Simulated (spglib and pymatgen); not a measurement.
# AgAu in R-3m

Space group R-3m, hexagonal axes (No. 166); a = 2.915 Å, b = 2.915 Å, c = 14.192 Å, α = 90.00°, β = 90.00°, γ = 120.00°

```json
[
 {"atom": "Ag", "site": "3a", "symmetry": "-3m", "x": "0.0000", "y": "0.0000", "z": "0.0000"},
 {"atom": "Au", "site": "3b", "symmetry": "-3m", "x": "0.0000", "y": "0.0000", "z": "0.5000"}
]
```

Task: Do the factor-group analysis of the Γ-point phonons.

Result: Point group -3m, 2 atoms in the primitive cell, 6 modes. Γ = 2A2u + 2Eu. Acoustic: A2u + Eu. IR active: A2u + Eu. Raman active: none. Silent: none. (Labels as in phonopy's character tables, standard setting.)

Structure: Materials Project mp-1229092, relaxed with DFT. By spglib and pymatgen, symprec 0.01 Å.
